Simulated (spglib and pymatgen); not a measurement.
Space group P-1 (No. 2); a = 6.9346 Å, b = 7.2315 Å, c = 10.8565 Å, α = 103.52°, β = 107.72°, γ = 94.68°

```csv
atom,site,symmetry,x,y,z
Tm,2i,1,0.6581,0.1070,0.7304
Tm,2i,1,0.6173,0.3378,0.2321
Mo,2i,1,0.2706,0.1856,0.8657
Mo,2i,1,0.2271,0.4117,0.3731
Br,2i,1,0.2631,0.0020,0.5202
Br,2i,1,0.8097,0.2806,0.0172
O,2i,1,0.3400,0.2685,0.0429
O,2i,1,0.0011,0.8801,0.2063
O,2i,1,0.6381,0.6328,0.2007
O,2i,1,0.5956,0.0144,0.1840
O,2i,1,0.0423,0.6525,0.6698
O,2i,1,0.2746,0.6004,0.3007
O,2i,1,0.3316,0.4963,0.5524
O,2i,1,0.3447,0.2130,0.2966
```

Question: How many optical modes are there at Γ, of which symmetry, and which show in IR and Raman spectra?

Answer: Point group -1, 28 atoms in the primitive cell, 84 modes. Γ = 42Ag + 42Au. Acoustic: 3Au. IR active: 39Au. Raman active: 42Ag. Silent: none. (Labels as in phonopy's character tables, standard setting.)

The structure is the DFT-relaxed one (GGA, GGA+U or r2SCAN) of Materials Project entry mp-1194343. Worked out with spglib and pymatgen to 0.01 Å.
